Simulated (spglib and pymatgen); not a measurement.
```cif
data_Cs4I24Ta4
_chemical_formula_sum 'Cs4 Ta4 I24'
_space_group_name_H-M_alt 'C2/c'
_space_group_IT_number 15
_space_group_name_Hall '-C 2yc'
_cell_length_a 13.84078
_cell_length_b 7.27001
_cell_length_c 14.06721
_cell_angle_alpha 90.000
_cell_angle_beta 101.668
_cell_angle_gamma 90.000
loop_
_atom_site_label
_atom_site_type_symbol
_atom_site_symmetry_multiplicity
_atom_site_Wyckoff_symbol
_atom_site_fract_x
_atom_site_fract_y
_atom_site_fract_z
_atom_site_occupancy
Cs1 Cs 4 e 0.00000 0.08680 0.75000 1
Ta1 Ta 4 d 0.25000 0.25000 0.50000 1
I1 I 8 f 0.07622 0.39819 0.39628 1
I2 I 8 f 0.28676 0.09114 0.33217 1
I3 I 8 f 0.15001 0.06194 0.03476 1
```

**Question.** With the formal charges Cs +1, Ta +5, I -1, give the electrostatic site potentials and the Ewald energy per formula unit.

**Answer.** Ewald energy -108.20 eV per CsTaI6 (-10440 kJ/mol). Potentials: Cs (4e) -7.18 V, Ta (4d) -30.73 V, I (8f at 0.076, 0.398, 0.396) 8.91 V, I (8f at 0.287, 0.091, 0.332) 9.26 V, I (8f at 0.150, 0.062, 0.035) 9.61 V (zero of potential: the cell average). This is the point-charge term alone, without repulsion, polarisation or covalency.

The structure is the DFT-relaxed one (GGA, GGA+U or r2SCAN) of Materials Project entry mp-606510. (spglib and pymatgen; tolerance 0.01 Å.)
